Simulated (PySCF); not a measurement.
Gas-phase reaction: SbBr₃ + 3 BrCl ⇌ SbCl₃ + 3 Br₂

Energies from PySCF (xtb for GFN2), thermal terms from the rigid-rotor harmonic-oscillator model, ideal gas at 1 bar. † marks an energy on the PBE0/def2-TZVP geometry and frequencies; other levels use their own. MP2 freezes the core. All species are closed-shell singlets. Sb: scalar-relativistic def2 core potential, no spin-orbit coupling. Br: all electrons, no relativistic terms. MP2 isn't extrapolated to the basis-set limit.

```
level              ΔH°(298 K), kJ
-----------------  --------------
GFN2-xTB                      -66
HF/def2-TZVP†                 -91
M06-2X/def2-TZVP†             -83
MP2/def2-SVP†                   …
PBE/def2-TZVP†                  …
PBE0/def2-QZVP†               -80
r2SCAN/def2-TZVP†               …
```

Problem. Some entries are withheld; supply them.

Solution. 
- MP2/def2-SVP†, ΔH°(298 K), kJ: -79
- PBE/def2-TZVP†, ΔH°(298 K), kJ: -77
- r2SCAN/def2-TZVP†, ΔH°(298 K), kJ: -82
